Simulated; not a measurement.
Checking a run of the unnamed code on Li3SbS4 (P-43m, 8 atoms in the cell). The aim is a self-consistent single point with DFT, r2SCAN, plane waves, default PAW files made with PBE.

This input was run:

Input for the unnamed code:
```yaml
# Li3SbS4
crystal:
  lattice:
    - [5.729879, 0.000000, 0.000000]
    - [0.000000, 5.729879, 0.000000]
    - [0.000000, 0.000000, 5.729879]
  atoms:
    - { symbol: Sb, position: [0.000000, 0.000000, 0.000000] }
    - { symbol: Li, position: [0.500000, 0.000000, 0.000000] }
    - { symbol: Li, position: [0.000000, 0.000000, 0.500000] }
    - { symbol: Li, position: [0.000000, 0.500000, 0.000000] }
    - { symbol: S, position: [0.237200, 0.237200, 0.237200] }
    - { symbol: S, position: [0.237200, 0.762800, 0.762800] }
    - { symbol: S, position: [0.762800, 0.237200, 0.762800] }
    - { symbol: S, position: [0.762800, 0.762800, 0.237200] }
basis:
  ecutrho_ratio: 1
kpoints:
  mp_grid: { grid: [5, 5, 5], shift: [0.5, 0.5, 0.5] }
hamiltonian:
  xc: r2scan
  pseudopotentials: { kind: paw }
scf:
  occupations: { method: cold, width: 0.1 }
output:
  forces: true
  eigenvalues: true
  stress: true
```

The program printed (abridged):

```
WARN basis.ecutwfc = 500 eV, the default
WARN basis.ecutrho_ratio = 1 (ecutrho = 500 eV) is below the records' recommended cutoff
   [... lines left out ...]
Pseudopotential: Li, paw, valence charge 3
Pseudopotential: S, paw, valence charge 6
Crystal: 8 atoms, lattice volume = 188.121 Å³
Basis set: ecut = 500 eV, 4801 PW (Γ), exchange–correlation on 128×128×128 points (64 copies of the dense FFT grid, shifted against one another)
Bands: 32, of which v1, the nominal top of the filled ones, is band 24 counted from 1 (23 counted from 0)
Symmetry: 24 space group operations
Space group: P-43m (ITA 215), of the structure as read, at distance tolerance 5.7e-5 Å
k-points: 10 of 125 (time reversal used)
PAW frozen core: Sb, regenerated for the run's functional
PAW frozen core: S, regenerated for the run's functional
Initial density: superposition of atomic densities (neutral atoms: chi_scale 0, normalization atom), corrected by the library's trained network
Initial wavefunctions: pseudopotential atomic-orbital guess
Eigensolver: davidson
Functional: x = r2scan, c = r2scan; τ floored in thin density (d = 2e-4 eV/Å³)
SCF iter   1: F=—  HF=-10744.942663 eV  |F-HF|=—  |Δ(HF+E_count)|=         —  Δρ=4.00e-3  dr2=3.29e-2  dr2_τ=7.71e-2  ethr=1.77e-3  ⟨swp⟩=10.9  Hψ=1847  notcnv=0
all-band conjugate gradients solve this SCF's bands
preconditioner: auto → Resta (q_TF=auto, 2.173 Å⁻¹)
   [... lines left out ...]
SCF iter   5: F=—  HF=-10745.012400 eV  |F-HF|=—  |Δ(HF+E_count)|=   1.71e-5  S|Δr|=    0.00e0  Δρ=2.83e-5  dr2=2.58e-6  dr2_τ=1.60e-7  ethr=5.94e-8  ⟨swp⟩=2.0  Hψ=490  notcnv=0  defer=40
SCF iter   6: F=—  HF=-10745.012401 eV  |F-HF|=—  |Δ(HF+E_count)|=   9.80e-7  S|Δr|=    0.00e0  Δρ=1.02e-5  dr2=3.49e-7  dr2_τ=6.29e-9  ethr=5.38e-9  ⟨swp⟩=2.0  Hψ=490  notcnv=0  defer=40
SCF iter   7: F=-10745.012401 eV  HF=-10745.012401 eV  |F-HF|=1.77e-8  |Δ(HF+E_count)|=   1.47e-7  S|Δr|=    0.00e0  Δρ=2.75e-6  dr2=1.54e-8  dr2_τ=2.40e-10  ethr=2.08e-10  ⟨swp⟩=12.0  Hψ=1617  notcnv=0
SCF 1 converged in 7 iterations: F = -10745.012401 eV  dr2 = 1.54e-8
Stability not checked (fill_not_monotonic)
Free energy (F): -10745.012401 eV
Internal energy: -10745.012401 eV  (E = F + TS)
E sigma→0 (E₀):  -10745.012401 eV
Fermi energy:    2.919277 eV
--- Forces (eV/Å), atoms counted from 1 ---
  atom   1  Sb    -0.00000000    -0.00000000     0.00000000
  atom   2  Li     0.00000000     0.00000000    -0.00000000
  atom   3  Li    -0.00000000    -0.00000000     0.00000000
  atom   4  Li     0.00000000    -0.00000000     0.00000000
   [... lines left out ...]
  P = ⅓ Tr σ = 2.9183 GPa (29.183 kbar)
  The stress holds the Pulay correction, which leaves out the density cutoff's part. Without it, at fixed plane waves, as pw.x and ABINIT print it …
settings of this run that can trade accuracy for cost: basis.ecutrho_ratio < 4. Do not mix this run's numbers with those of runs without the same settings …
```

Q: Is anything amiss in this input, and did it matter?

A: The run is not sound. The fault is a density cutoff or grid that is too coarse. The charge density holds wave vectors up to twice those of the orbitals (four times the energy cutoff), and augmentation charges need more still. To fix it, restore the density cutoff. The run converged in 7 iterations without an error; against the sound input the free energy drops by 46.9 meV/atom, the pressure goes from 1.68 to 2.92 GPa, the largest force goes from 0.394 to 0.362 eV/Å and the gap on the mesh goes from 2.519 to 2.485 eV. The full log also holds (shortened here): “WARN basis.ecutrho_ratio = 1 (ecutrho = 500 eV) is below the records' recommended cutoff”. At a fixed set of plane waves, without the program's Pulay estimate, the pressure is 2.91 GPa against 1.67 GPa.

The sound input it was made from differs as follows (other fixes are possible):
```diff
-basis:
-  ecutrho_ratio: 1
```

With that input, the run converged in 7 iterations: free energy E − TS (on the zero of these files) -10744.6369 eV; top of the valence band (on the code's own zero) 1.59 eV; gap on the k-point mesh 2.52 eV; pressure 1.68 GPa; largest force (vector length) 0.394 eV/Å (DFT, r2SCAN, plane waves, default PAW files made with PBE).

On the sound input: the starting cell was generated: these elements placed on a structure prototype, without a prior relaxation; it need not be a known phase or ordering of this composition. Spin-orbit coupling is off. The unnamed code's pressure includes its estimate of the finite-basis (Pulay) stress. The shifted mesh does not hold Γ, so a gap read on it misses any band edge there.
